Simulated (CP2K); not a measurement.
A self-consistent single point of CdS (R3m, 2 atoms in the cell) with CP2K.

Method: PBE, GPW, DZVP-MOLOPT-SR-GTH basis, GTH-PBE potentials (GTH_POTENTIALS) (CP2K).

```xyz
2
Lattice="4.0948 0.0000 0.0000 2.0474 3.5462 0.0000 2.0474 1.1821 3.3434" Properties=species:S:1:pos:R:3 pbc="T T T"
Cd     0.0408     0.0236     0.0167
S      2.0474     1.1821     0.8358
```

Reference input (self-consistent single point, DFT PBE, GPW, DZVP-MOLOPT-SR-GTH basis, GTH-PBE potentials (GTH_POTENTIALS)): CUTOFF = 500 Ry; REL_CUTOFF = 40 Ry; SMEAR/METHOD = FERMI_DIRAC; ELECTRONIC_TEMPERATURE = 232.09 K; KPOINTS/SCHEME = MONKHORST-PACK 4 4 4; GAMMA_CENTERED = T; XC_FUNCTIONAL = PBE; Cd/BASIS_SET = DZVP-MOLOPT-SR-GTH; Cd/POTENTIAL = GTH-PBE-q12; S/BASIS_SET = DZVP-MOLOPT-SR-GTH; S/POTENTIAL = GTH-PBE-q6; METHOD = GPW. This run's input differs from it in these lines:

```diff
@@ -40,3 +40,3 @@
     &KPOINTS
-      SCHEME MONKHORST-PACK 4 4 4
+      SCHEME MONKHORST-PACK 16 16 16
       GAMMA_CENTERED T
```

Output, abridged:

```
 SCF WAVEFUNCTION OPTIMIZATION

  Step     Update method      Time    Convergence         Total energy    Change
     1 NoMix/Diag. 0.20E+00      -     1.72716946       -56.3913489998 -5.64E+01
     2 Broy./Diag. 0.20E+00      -     0.02644993       -56.1583179536  2.33E-01
     3 Broy./Diag. 0.20E+00      -     0.13883817       -56.2312843736 -7.30E-02
     4 Broy./Diag. 0.20E+00      -     0.00898658       -56.3553984045 -1.24E-01
     5 Broy./Diag. 0.20E+00      -     0.00545392       -56.3441766166  1.12E-02
     6 Broy./Diag. 0.20E+00      -     0.00054124       -56.3311071614  1.31E-02
   [... 9 lines left out ...]
    16 Broy./Diag. 0.20E+00      -     0.00000077       -56.3216030007  3.95E-06
    17 Broy./Diag. 0.20E+00      -     0.00000032       -56.3216028179  1.83E-07
    18 Broy./Diag. 0.20E+00      -     0.00000025       -56.3216014510  1.37E-06
    19 Broy./Diag. 0.20E+00      -     0.00000009       -56.3216004368  1.01E-06
  *** SCF run converged in    19 steps ***

  Overlap energy of the core charge distribution:               0.00000000054550
  Self energy of the core charge distribution:                -98.03709906323351
  Core Hamiltonian energy:                                     29.61921075048157
  Hartree energy:                                              21.02073896182699
  Exchange-correlation energy:                                 -8.92445108639528
  Electronic entropic energy:                                  -0.00000000000000
  Fermi energy:                                                 0.14982769253255

  Total energy:                                               -56.32160043677473
  Total energy (extrapolated to T->0):                        -56.32160043677473

   [... lines left out ...]

 STRESS| Analytical stress tensor [bar]
 STRESS|                        x                   y                   z
 STRESS|      x        6.62279159536E+04   1.00778682754E+04   7.12702921877E+03
 STRESS|      y        1.00778682754E+04   5.45895897538E+04   4.11528229187E+03
 STRESS|      z        7.12702921877E+03   4.11528229187E+03   5.16807438709E+04
 STRESS| 1/3 Trace                                             5.74994165261E+04
```

The run converged in 19 iterations. Against the reference run the free energy falls by 18.0 meV/atom, the pressure goes from 5.93 to 5.75 GPa, the largest force stays at 0.331 eV/Å and the gap on the mesh goes from 1.146 to 1.157 eV.

The starting cell has typed, rounded lattice constants, without a prior relaxation at this level. Its lattice was rescaled by up to half a per cent. One atom was moved a little off its site on purpose. Values carry the incompleteness of an atom-centred basis. With a pressure of about 6 GPa the cell is away from its equilibrium volume at this level.

Cost on one core of a shared machine: roughly 3 min.
